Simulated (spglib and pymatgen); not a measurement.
Space group I-43d (No. 220); a = b = c = 10.393 Å, α = β = γ = 90.00°

```csv
atom,site,symmetry,x,y,z
La,12b,-4..,0.1250,0.5000,0.2500
Bi,16c,.3.,0.1632,0.1632,0.1632
Au,12a,-4..,0.0000,0.2500,0.3750
```

Question: Generate every atomic position in the conventional cell.

Answer: 40 atoms, in fractional coordinates:

```tsv
atom	x	y	z
La	0.0000	0.2500	0.8750
La	0.0000	0.7500	0.6250
La	0.1250	0.5000	0.2500
La	0.2500	0.1250	0.5000
La	0.2500	0.8750	0.0000
La	0.3750	0.5000	0.7500
La	0.5000	0.2500	0.1250
La	0.5000	0.7500	0.3750
La	0.6250	0.0000	0.7500
La	0.7500	0.3750	0.5000
La	0.7500	0.6250	0.0000
La	0.8750	0.0000	0.2500
Bi	0.0868	0.4132	0.5868
Bi	0.0868	0.5868	0.9132
Bi	0.1632	0.1632	0.1632
Bi	0.1632	0.8368	0.3368
Bi	0.3368	0.1632	0.8368
Bi	0.3368	0.8368	0.6632
Bi	0.4132	0.4132	0.4132
Bi	0.4132	0.5868	0.0868
Bi	0.5868	0.0868	0.4132
Bi	0.5868	0.9132	0.0868
Bi	0.6632	0.3368	0.8368
Bi	0.6632	0.6632	0.6632
Bi	0.8368	0.3368	0.1632
Bi	0.8368	0.6632	0.3368
Bi	0.9132	0.0868	0.5868
Bi	0.9132	0.9132	0.9132
Au	0.0000	0.2500	0.3750
Au	0.0000	0.7500	0.1250
Au	0.1250	0.0000	0.7500
Au	0.2500	0.3750	0.0000
Au	0.2500	0.6250	0.5000
Au	0.3750	0.0000	0.2500
Au	0.5000	0.2500	0.6250
Au	0.5000	0.7500	0.8750
Au	0.6250	0.5000	0.2500
Au	0.7500	0.1250	0.0000
Au	0.7500	0.8750	0.5000
Au	0.8750	0.5000	0.7500
```

Coordinates from mp-1105333 of the Materials Project (computed, not measured). Worked out with spglib and pymatgen to 0.01 Å.
